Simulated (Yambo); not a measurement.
Yambo run on CaGaGeH (space group P3m1, No. 156). The wavefunctions are norm-conserving PBE (stringent potentials; Quantum ESPRESSO, 124 Ry, scalar-relativistic) ones on a 3×3×4 mesh (27 occupied bands); a = b = 4.105 Å, c = 4.639 Å, α = β = 90.00°, γ = 120.00°.

Yambo input:

```
rim_cut
HF_and_locXC
RandQpts= 1000000
RandGvec= 1 Ry
EXXRLvcs= 124 Ry
VXCRLvcs= 496 Ry
% QPkrange
 1 | 1 | 27 | 28 |
 3 | 3 | 27 | 28 |
 7 | 7 | 27 | 28 |
 9 | 9 | 27 | 28 |
%
```

k points by index: 1 = Γ, 3 = A, 7 = K, 9 = H.

Table of the .hf output:

```
#    K-point    Band    Eo [eV]    Ehf [eV]    Vxc [eV]    Vnlxc [eV]
#
    1    27    -0.848322    -2.073782    -12.49390    -13.71936
    1    28    0.918783    5.088029    -12.25353    -8.084281
    3    27    0.000000    -1.018618    -12.22253    -13.24115
    3    28    0.922477    5.257106    -13.90778    -9.573149
    7    27    -0.931152    -1.811539    -11.76637    -12.64676
    7    28    0.520671    4.591538    -11.55026    -7.479390
    9    27    -2.104052    -4.138235    -10.71808    -12.75226
    9    28    1.725813    5.925216    -10.05949    -5.860083
```
Exchange alone, without screening.

Spin-orbit coupling is not included.

Geometry relaxed with PBEsol.
